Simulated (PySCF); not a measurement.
Gas-phase reaction: 2 SnHCl + 3 Cl2 → 2 SnCl4 + 2 H

Computed with PySCF (xtb for GFN2) and rigid-rotor harmonic-oscillator thermochemistry at 1 bar. † marks an energy on the PBE0/def2-TZVP geometry and frequencies; other levels use their own. MP2 and CCSD(T) freeze the core. Open shells (unrestricted): H (multiplicity 2); the rest are closed-shell singlets. GFN2 has no spin-polarisation term. B3LYP is the form with VWN-RPA correlation. Sn: scalar-relativistic def2 core potential, no spin-orbit coupling. SnHCl: computed as isolated molecules; such fragments, hydroxides, amides, oligomers or adducts are transient or little studied in the gas. MP2 isn't extrapolated to the basis-set limit. CCSD(T) isn't extrapolated to the basis-set limit.

| level | ΔH°(298 K), kJ |
|---|---|
| B3LYP/def2-TZVP† | -495 |
| BLYP/def2-TZVP† | [?] |
| CCSD(T)/def2-SVP† | [?] |
| CCSD(T)/def2-TZVPP† | -605 |
| GFN2-xTB | -4 |
| MP2/def2-SVP† | [?] |
| PBE0/def2-SVP† | [?] |
| ωB97X-V/def2-TZVP† | -621 |

Problem. What belongs in the gaps?

Solution. 
- BLYP/def2-TZVP†, ΔH°(298 K), kJ: -436
- CCSD(T)/def2-SVP†, ΔH°(298 K), kJ: -661
- MP2/def2-SVP†, ΔH°(298 K), kJ: -771
- PBE0/def2-SVP†, ΔH°(298 K), kJ: -636
